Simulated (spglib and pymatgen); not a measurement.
Total pair distribution g(r) of the ideal crystal, all pairs weighted alike, broadened by a Gaussian of σ = 0.08 Å:

(r (Å), g(r)): (2.3, 0.00); (2.4, 0.15); (2.5, 1.20); (2.6, 2.34); (2.7, 1.56); (2.8, 0.79); (2.9, 0.65); (3.0, 2.13); (3.1, 3.53); (3.2, 3.68); (3.3, 2.38); (3.4, 0.64); (3.5, 0.14); (3.6, 0.43); (3.7, 0.87); (3.8, 1.11); (3.9, 0.48); (4.0, 0.05); (4.1, 0.01); (4.2, 0.11); (4.3, 0.79); (4.4, 1.97); (4.5, 1.94); (4.6, 0.58); (4.7, 0.07); (4.8, 0.20); (4.9, 0.46); (5.0, 0.72); (5.1, 1.02); (5.2, 1.22); (5.3, 1.08); (5.4, 1.51); (5.5, 2.26); (5.6, 2.13); (5.7, 1.85); (5.8, 1.32); (5.9, 0.53); (6.0, 0.11)

### Question
Which structure gives this pair distribution?
(A) YNiSn, Pnma (No. 62), a = 7.1423 Å, b = 4.4548 Å, c = 7.6387 Å, α = β = γ = 90.00°
(B) YSnPd, Pnma (No. 62), a = 7.2234 Å, b = 4.6159 Å, c = 7.9528 Å, α = β = γ = 90.00°
(C) Y(Sn3Ru2)2, I-42m (No. 121), a = b = 6.8724 Å, c = 9.8181 Å, α = β = γ = 90.00°
(D) YSnGe, Cmcm (No. 63), a = 4.2295 Å, b = 16.8135 Å, c = 4.0320 Å, α = β = γ = 90.00°

### Answer
A, YNiSn, Pnma (No. 62), a = 7.1423 Å, b = 4.4548 Å, c = 7.6387 Å, α = β = γ = 90.00°

Other candidates: Y(Sn3Ru2)2, DFT-relaxed, Materials Project mp-639910; YSnPd, DFT-relaxed, Materials Project mp-1095628; YSnGe, DFT-relaxed, Materials Project mp-1206177.

Structure: Materials Project mp-22617, relaxed with DFT. (spglib and pymatgen; tolerance 0.01 Å.)
